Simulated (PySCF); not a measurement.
Gas-phase reaction: BF2 + CH3 + CH3F ⇌ BH2F + 2 CH2F

Computed with PySCF and rigid-rotor harmonic-oscillator thermochemistry at 1 bar. † marks an energy on the PBE0/def2-TZVP geometry and frequencies; other levels use their own. 6-31G* has spherical d functions here. Open shells (unrestricted): BF2 (multiplicity 2), CH3 (multiplicity 2), CH2F (multiplicity 2); the rest are closed-shell singlets. B3LYP is the form with VWN-RPA correlation. BH2F, CH2F: computed as isolated molecules; such fragments, hydroxides, amides, oligomers or adducts are transient or little studied in the gas. The harmonic model lacks anharmonicity and excited electronic states, which grow with temperature; levels with a mode under 35 cm⁻¹ are left out.

ΔH° and ΔS° at 298 K: B3LYP/6-31G* 196 kJ, 29 J/K; M06-2X/def2-TZVP† 220 kJ, 31 J/K; PBE/def2-SVP 202 kJ, 31 J/K; PBE/def2-TZVP† 206 kJ, 31 J/K; PBE0/def2-SVP† 204 kJ, 31 J/K.

Question: With the heat capacities included, give log10 K (1 bar) at 800, 1200, 1400, 1600, 2500 K from B3LYP/6-31G*, M06-2X/def2-TZVP†, PBE/def2-SVP, PBE/def2-TZVP†, PBE0/def2-SVP†.

Answer: 
```tsv
T (K)	B3LYP/6-31G*	M06-2X/def2-TZVP†	PBE/def2-SVP	PBE/def2-TZVP†	PBE0/def2-SVP†
800	-11.3	-12.6	-11.5	-11.7	-11.7
1200	-7.0	-7.8	-7.1	-7.2	-7.1
1400	-5.7	-6.4	-5.8	-5.9	-5.8
1600	-4.8	-5.4	-4.8	-4.9	-4.9
2500	-2.4	-2.7	-2.4	-2.4	-2.4
```
